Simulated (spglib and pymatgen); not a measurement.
Total pair distribution g(r) of the ideal crystal, all pairs weighted alike, broadened by a Gaussian of σ = 0.08 Å:

| r (Å) | g(r) |
|---|---|
| 2.0 | 0.00 |
| 2.1 | 0.04 |
| 2.2 | 0.33 |
| 2.3 | 0.63 |
| 2.4 | 0.25 |
| 2.5 | 0.05 |
| 2.6 | 0.57 |
| 2.7 | 2.83 |
| 2.8 | 3.02 |
| 2.9 | 1.39 |
| 3.0 | 1.60 |
| 3.1 | 1.68 |
| 3.2 | 2.63 |
| 3.3 | 1.32 |
| 3.4 | 0.32 |
| 3.5 | 1.24 |
| 3.6 | 2.22 |
| 3.7 | 0.93 |
| 3.8 | 0.08 |
| 3.9 | 0.00 |
| 4.0 | 0.02 |
| 4.1 | 0.43 |
| 4.2 | 1.66 |
| 4.3 | 1.36 |
| 4.4 | 0.34 |
| 4.5 | 0.81 |
| 4.6 | 1.23 |
| 4.7 | 0.57 |
| 4.8 | 0.59 |
| 4.9 | 0.66 |
| 5.0 | 1.68 |
| 5.1 | 1.78 |
| 5.2 | 0.41 |
| 5.3 | 0.05 |
| 5.4 | 0.54 |
| 5.5 | 2.43 |
| 5.6 | 2.49 |
| 5.7 | 0.72 |
| 5.8 | 0.55 |
| 5.9 | 0.76 |
| 6.0 | 0.98 |

Task: Which structure gives this pair distribution?
A) Pr2MgSi2, P4/mbm (No. 127), a = b = 7.4384 Å, c = 4.4153 Å, α = β = γ = 90.00°
B) Ce(MgSi)2, P4/mmm (No. 123), a = b = 4.2402 Å, c = 5.8219 Å, α = β = γ = 90.00°
C) Ce2MgSi2, P4/mbm (No. 127), a = b = 7.3845 Å, c = 4.3439 Å, α = β = γ = 90.00°
D) CeSi3Ir, I4mm (No. 107), a = b = 4.2380 Å, c = 9.8399 Å, α = β = γ = 90.00°

Result: B, Ce(MgSi)2, P4/mmm (No. 123), a = b = 4.2402 Å, c = 5.8219 Å, α = β = γ = 90.00°

Other candidates: Pr2MgSi2, DFT-relaxed, Materials Project mp-1205589; Ce2MgSi2, DFT-relaxed, Materials Project mp-505296; CeSi3Ir, DFT-relaxed, Materials Project mp-1068906.

Coordinates from mp-19865 of the Materials Project (computed, not measured). Worked out with spglib and pymatgen to 0.01 Å.
